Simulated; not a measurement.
H2Al2F, SMILES `[F][Al-][AlH2]` (singlet; the order of the spin states depends on the level) (charge -1, multiplicity 1). This singlet lies 0.23 eV below the relaxed triplet at the level frozen-core CCSD(T)/aug-cc-pVTZ // PBE0-D3(BJ)/def2-TZVPD; other levels give the other order.

The numbers are results of LDA/aug-cc-pVTZ // PBE0-D3(BJ)/def2-TZVPD run with an electronic-structure code, not measurements.

Input for the program:
```yaml
crystal:
  periodic: [false, false, false]
  atoms:
    - { symbol: F, position_ang: [2.9668, 0.026546, -0.29314] }
    - { symbol: Al, position_ang: [1.510844, -0.033868, 0.583522] }
    - { symbol: Al, position_ang: [-0.907137, 0.024325, -0.430849] }
    - { symbol: H, position_ang: [-1.787087, 1.292094, 0.152277] }
    - { symbol: H, position_ang: [-1.783419, -1.309098, -0.011808] }
basis:
  gaussian: { orbitals: aug-cc-pVTZ }
hamiltonian:
  xc: lda
total_charge: -1
```

Output:

```
Functional definition: SPW92
1038 factors; their error is unknown
mean field evaluation 1: about -15860.2886 eV, gradient 6.7e1 eV
mean field evaluation 2: about -15742.4455 eV, gradient 1.7e2 eV
mean field evaluation 4: about -15838.9467 eV, gradient 6.9e1 eV
mean field evaluation 8: about -15871.8352 eV, gradient 5.6e-1 eV
mean field evaluation 16: about -15871.8177 eV, gradient 6.8e-4 eV
mean field -15871.81768748 eV, -583.2785417105 hartree, gradient 6.1e-5 eV, S^2 0.000000; 1 other end points of the search recorded, 0 dependent functions left out
reference -15871.81775547 eV, -583.2785442091 hartree; 19, 19 occupied and 173, 173 virtual orbitals, 1038 factors
Total energy: -15871.81775547 eV, -583.2785442091 hartree
```
